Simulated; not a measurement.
DFT, PBE, plane waves, the program's default PAW files, spin-polarised: LiGdSe2, long cell, atoms displaced (from the phase in space group 166, mp-15792) (Li4Se8Gd4), 16 atoms, spin-polarised from a ferromagnetic start (7 μB on Gd). Basis and mesh were picked for this test and aren't claimed converged.

```yaml
cell: 6.88, 6.88, 27.53 Å; 34.7, 34.7, 34.7°
distance_to_the_nearest_atom: 2.79 to 2.88 Å
task: single point
k mesh: 4×4×1
hamiltonian.xc: pbe
kind_of_files: paw
scf.occupations.method: gaussian
scf.occupations.width: 0.05 eV
output.forces: true
magnetization.spin_polarized: true
binding of workers (--pin): off
k-point pools (--kpoint-pools): 1
memory maximum (--max-ram): 8GiB
accuracy: medium (default)
basis.precision: auto (default)
basis.xc_grid: 2 (default)
scf.eigensolver.kind: auto (default)
scf.convergence.dr2_threshold: 1e-07 (default)
scf.lower_state_search: light (default)
k-points after symmetry (for each spin): 10
bands_at_the_start: 144
electrons: 212
plane waves at Γ: 7373
cutoff (eV): 420
FFT grid: 30×48×96
symmetry_operations: 1
```

Settings of this run: scf.mixing.algorithm = anderson, scf.mixing.preconditioner = auto, scf.mixing.ndim = 1, scf.algorithm = auto; 4 threads.

```
iteration  dr2 (eV)    Hψ
---------  --------  ----
1            7.61e1  9764
2            1.72e1  5640
3            9.06e0  3614
4            5.10e0  3390
5            2.96e0  3202
6            1.77e0  3387
7            1.09e0  3221
8           6.92e-1  3202
9           4.60e-1  3172
10          3.19e-1  3165
11          2.28e-1  3165
12          1.67e-1  3165
13          1.24e-1  3361
14          9.27e-2  3184
…                 …     …
26          7.93e-4  2880
27          5.29e-4  2880
28          3.54e-4  2880
29          2.37e-4  2880
30          1.59e-4  2880
31          1.07e-4  2880
32          7.20e-5  2880
33          4.89e-5  2880
…                 …     …
44          8.11e-7  2880
45          5.67e-7  2880
46          3.97e-7  2880
47          3.14e-7  2880
48          2.16e-7  2880
49          1.50e-7  2880
50          1.04e-7  2880
51          7.23e-8  4280
```

It converged after 51 SCF iterations (all cycles of the run, searches included).

Q: Which change of one setting makes this cycle converge in far fewer steps?

A: One answer among several that fit: scf.mixing.ndim = 16 (21 SCF iterations (all cycles of the run, searches included)) or scf.mixing.ndim = not set (22 SCF iterations (all cycles of the run, searches included)), all else kept. The other changes of this size gave: scf.mixing.ndim = 4 (26). With more settings changed, the fewest of all runs of this system: scf.mixing.algorithm = auto (default), scf.mixing.ndim = not set, scf.algorithm = direct_min (10). The first change moves the result by: energy under 0.001 meV/atom, forces (largest component) 0.068 meV/Å, magnetization equal as printed, absolute magnetization under 0.001 μB/atom. Counts are of single runs.

Keys are those of the program.
